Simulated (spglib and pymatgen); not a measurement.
An unreduced description of a crystal follows.

```xyz
26
Lattice="13.5064 -7.3199 -10.3056 -1.3955 8.7713 6.0871 13.1540 3.7937 2.5517" Properties=species:S:1:pos:R:3 pbc="T T T"
Ba    14.6493     2.0110    -2.7024
Ba    21.4436     3.3574    -2.0232
Ba    18.5751     0.1274    -4.5529
Ba    18.7273    -3.6364    -7.5761
Ba    25.0870    -1.1891    -5.7037
Ba    14.8015    -1.7528    -5.7256
O     19.2836     1.2073    -2.1520
O     16.0004    -0.2051    -3.7263
O      2.8568     3.4267     1.4431
O      3.8698     5.8996     3.7533
O     17.0134     2.2678    -1.4161
O     19.2175     3.1961    -0.5981
O     13.8066     6.2920     3.1768
O     13.7406     8.2808     4.7307
P     14.5651     7.6024     3.5940
P     18.4590     1.8857    -1.0153
P     12.8250     3.1370     1.3397
P      7.0452     2.5574    -1.3127
Se     8.6861     1.0500    -1.1932
Se     5.0381     1.7954    -0.7376
Se    11.7870     0.1097    -3.3241
Se    12.3001     1.5001    -0.0565
Se     7.5702     4.1944     0.0836
Se    11.1841     4.6445     1.2203
Se    14.8322     3.8991     0.7646
Se     8.0832     5.5848     3.3511
```

Question: Reduce this cell to its standard setting and name the space group.

Answer: Triclinic, point group -1, Pearson symbol aP26; the primitive cell holds 26 atoms. Sites, in one of the equivalent choices of origin:

Space group P-1 (No. 2); a = 6.9097 Å, b = 7.2394 Å, c = 12.9065 Å, α = 82.29°, β = 78.80°, γ = 80.92°

```
atom  site  symmetry       x       y       z
----  ----  --------  ------  ------  ------
Ba      2i         1  0.3517  0.3176  0.6249
Ba      2i         1  0.0455  0.1841  0.3509
Ba      2i         1  0.2941  0.7322  0.1112
P       2i         1  0.1407  0.6948  0.3853
P       2i         1  0.6086  0.1963  0.1906
Se      2i         1  0.3420  0.2359  0.1122
Se      2i         1  0.5415  0.1645  0.3671
Se      2i         1  0.7591  0.4500  0.1388
Se      2i         1  0.2051  0.0592  0.8685
O       2i         1  0.0694  0.5604  0.3200
O       2i         1  0.0452  0.1742  0.5627
O       2i         1  0.2569  0.5930  0.4725
O       2i         1  0.2807  0.8204  0.3053
```

Structure: Materials Project mp-1192881, relaxed with DFT. By spglib and pymatgen, symprec 0.01 Å.
